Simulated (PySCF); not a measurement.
Gas-phase reaction: SiHCl + 4 H = SiH4 + HCl

Computed with PySCF and rigid-rotor harmonic-oscillator thermochemistry at 1 bar. † marks an energy on the PBE0/def2-TZVP geometry and frequencies; other levels use their own. MP2 freezes the core. Open shells (unrestricted): H (multiplicity 2); the rest are closed-shell singlets. SiHCl: computed as isolated molecules; such fragments, hydroxides, amides, oligomers or adducts are transient or little studied in the gas. MP2 isn't extrapolated to the basis-set limit; its ΔH°(298 K) is -924.8 kJ in def2-SVP and -951.4 kJ in def2-TZVPP. The harmonic model lacks anharmonicity and excited electronic states, which grow with temperature; levels with a mode under 35 cm⁻¹ are left out.

```json
[
 {"level": "M06-2X/def2-TZVP†", "ΔE electronic, kJ": "-1028", "ΔH°(298 K), kJ": "-965", "ΔS°(298 K), J/K": "-319", "ΔG°(1000 K), kJ": "-624"},
 {"level": "MP2/def2-TZVPP†", "ΔE electronic, kJ": "-1014", "ΔH°(298 K), kJ": "-951", "ΔS°(298 K), J/K": "-319", "ΔG°(1000 K), kJ": "-611"},
 {"level": "PBE/def2-SVP", "ΔE electronic, kJ": "-1005", "ΔH°(298 K), kJ": "-944", "ΔS°(298 K), J/K": "-318", "ΔG°(1000 K), kJ": "-604"},
 {"level": "PBE0/def2-TZVP", "ΔE electronic, kJ": "-1023", "ΔH°(298 K), kJ": "-959", "ΔS°(298 K), J/K": "-319", "ΔG°(1000 K), kJ": "-619"},
 {"level": "r2SCAN/def2-TZVP†", "ΔE electronic, kJ": "-1047", "ΔH°(298 K), kJ": "-984", "ΔS°(298 K), J/K": "-319", "ΔG°(1000 K), kJ": "-643"}
]
```
ΔH° is lowest at r2SCAN/def2-TZVP† and highest at PBE/def2-SVP. No reference value is set beside these.
